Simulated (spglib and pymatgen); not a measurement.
TaBi(P$_{2}$O$_{7}$)$_{2}$ in P2₁/c

Space group P2₁/c (No. 14); a = 8.590 Å, b = 8.428 Å, c = 8.442 Å, α = γ = 90.00°, β = 91.28°

| atom | site | symmetry | x | y | z |
|---|---|---|---|---|---|
| Ta | 2a | -1 | 0.0000 | 0.0000 | 0.0000 |
| Bi | 2d | -1 | 0.5000 | 0.0000 | 0.5000 |
| P | 4e | 1 | 0.0882 | 0.8839 | 0.3874 |
| P | 4e | 1 | 0.3716 | 0.4123 | 0.3993 |
| O | 4e | 1 | 0.0232 | 0.7201 | 0.4250 |
| O | 4e | 1 | 0.3952 | 0.2376 | 0.4139 |
| O | 4e | 1 | 0.3693 | 0.4778 | 0.2347 |
| O | 4e | 1 | 0.0320 | 0.9288 | 0.2205 |
| O | 4e | 1 | 0.7409 | 0.3941 | 0.0895 |
| O | 4e | 1 | 0.2208 | 0.4637 | 0.4829 |
| O | 2c | -1 | 0.0000 | 0.0000 | 0.5000 |
| O | 2b | -1 | 0.5000 | 0.5000 | 0.5000 |

Decompose the zone-centre vibrations into irreducible representations and say which are IR or Raman active.

Point group 2/m, 40 atoms in the primitive cell, 120 modes. Γ = 24Ag + 24Bg + 36Au + 36Bu. Acoustic: Au + 2Bu. IR active: 35Au + 34Bu. Raman active: 24Ag + 24Bg. Silent: none. (Labels as in phonopy's character tables, standard setting.)

The structure is the DFT-relaxed one (GGA, GGA+U or r2SCAN) of Materials Project entry mp-1218131. (spglib and pymatgen; tolerance 0.01 Å.)
